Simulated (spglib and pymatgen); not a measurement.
Simulated powder pattern, Cu Kα, λ = 1.54184 Å (kinematic, ideal powder, no thermal factors, no anomalous dispersion; the 14 strongest lines at most, above 1 %, up to 2θ = 90°):

```csv
2θ (°),I/Imax (%)
15.73,22
25.82,15
30.38,100
31.76,57
36.84,14
40.28,7.2
45.53,6.1
48.47,37
53.08,36
62.40,13
63.20,25
74.71,24
86.33,13
87.05,11
```

Task: Which structure gives this pattern?
A) CsAu, Pm-3m (No. 221), a = b = c = 4.2828 Å, α = β = γ = 90.00°
B) Cs3Bi2, C2/c (No. 15), a = 10.1223 Å, b = 10.5238 Å, c = 10.3269 Å, α = γ = 90.00°, β = 104.63°
C) CsBi2, Fd-3m, origin choice 1 (No. 227), a = b = c = 9.7592 Å, α = β = γ = 90.00°
D) CsBr, Fm-3m (No. 225), a = b = c = 7.3221 Å, α = β = γ = 90.00°

Result: C, CsBi2, Fd-3m, origin choice 1 (No. 227), a = b = c = 9.7592 Å, α = β = γ = 90.00°

Other candidates: CsAu, DFT-relaxed, Materials Project mp-2667; Cs3Bi2, DFT-relaxed, Materials Project mp-574498; CsBr, DFT-relaxed, Materials Project mp-571222.

Structure: Materials Project mp-23163, relaxed with DFT. Analysis: spglib and pymatgen, 0.01 Å.
